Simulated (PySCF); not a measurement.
Gas-phase reaction: BH2Cl + 2 H + BCl3 + 2 N = 2 BCl2NH2

Computed with PySCF (xtb for GFN2) and rigid-rotor harmonic-oscillator thermochemistry at 1 bar. † marks an energy on the PBE0/def2-TZVP geometry and frequencies; other levels use their own. CCSD(T) freezes the core. Open shells (unrestricted): H (multiplicity 2), N (multiplicity 4); the rest are closed-shell singlets. GFN2 has no spin-polarisation term. B3LYP is the form with VWN-RPA correlation. BH2Cl, BCl2NH2: computed as isolated molecules; such fragments, hydroxides, amides, oligomers or adducts are transient or little studied in the gas. CCSD(T) isn't extrapolated to the basis-set limit; its ΔH°(298 K) is -1573.5 kJ in def2-SVP and -1646.8 kJ in def2-TZVPP. The harmonic model lacks anharmonicity and excited electronic states, which grow with temperature; levels with a mode under 35 cm⁻¹ are left out. Internal rotation in BCl2NH2 is treated as a harmonic vibration of one conformer, which makes the entropy rough.

```json
[
 {"level": "B3LYP/def2-TZVP†", "ΔE electronic, kJ": "-1796", "ΔH°(298 K), kJ": "-1712", "ΔS°(298 K), J/K": "-472", "ΔG°(800 K), kJ": "-1326"},
 {"level": "CCSD(T)/def2-SVP†", "ΔE electronic, kJ": "-1657", "ΔH°(298 K), kJ": "-1573", "ΔS°(298 K), J/K": "-472", "ΔG°(800 K), kJ": "-1187"},
 {"level": "GFN2-xTB", "ΔE electronic, kJ": "-2472", "ΔH°(298 K), kJ": "-2395", "ΔS°(298 K), J/K": "-469", "ΔG°(800 K), kJ": "-2011"},
 {"level": "M06-2X/def2-TZVP†", "ΔE electronic, kJ": "-1798", "ΔH°(298 K), kJ": "-1715", "ΔS°(298 K), J/K": "-472", "ΔG°(800 K), kJ": "-1328"},
 {"level": "r2SCAN/def2-TZVP†", "ΔE electronic, kJ": "-1783", "ΔH°(298 K), kJ": "-1699", "ΔS°(298 K), J/K": "-472", "ΔG°(800 K), kJ": "-1312"},
 {"level": "ωB97M-V/def2-TZVP†", "ΔE electronic, kJ": "-1813", "ΔH°(298 K), kJ": "-1730", "ΔS°(298 K), J/K": "-472", "ΔG°(800 K), kJ": "-1343"}
]
```
ΔH° is lowest at GFN2-xTB and highest at CCSD(T)/def2-SVP†. No reference value is set beside these.
